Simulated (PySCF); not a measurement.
Gas-phase reaction: CH2FCF3 + 2 CH → 2 CH2CF2

Energies from PySCF (xtb for GFN2), thermal terms from the rigid-rotor harmonic-oscillator model, ideal gas at 1 bar. † marks an energy on the PBE0/def2-TZVP geometry and frequencies; other levels use their own. 6-31G* has spherical d functions here. Open shells (unrestricted): CH (multiplicity 2); the rest are closed-shell singlets. GFN2 has no spin-polarisation term. Spin-orbit splitting is ignored; it lowers the true energy and changes the entropy of CH. B3LYP is the form with VWN-RPA correlation. Warning, spin contamination: CH (B3LYP/def2-TZVP†, M06-2X/def2-TZVP†, r2SCAN/def2-TZVP†, ωB97X-V/def2-TZVP†).

```
level               ΔH°(298 K), kJ
------------------  --------------
B3LYP/6-31G*                     ?
B3LYP/def2-TZVP†                 ?
GFN2-xTB                     -1210
M06-2X/def2-TZVP†             -998
r2SCAN/def2-TZVP†                ?
ωB97X-V/def2-TZVP†            -980
```

Task: Some entries are withheld; supply them.

Result: 
- B3LYP/6-31G*, ΔH°(298 K), kJ: -992
- B3LYP/def2-TZVP†, ΔH°(298 K), kJ: -990
- r2SCAN/def2-TZVP†, ΔH°(298 K), kJ: -1012
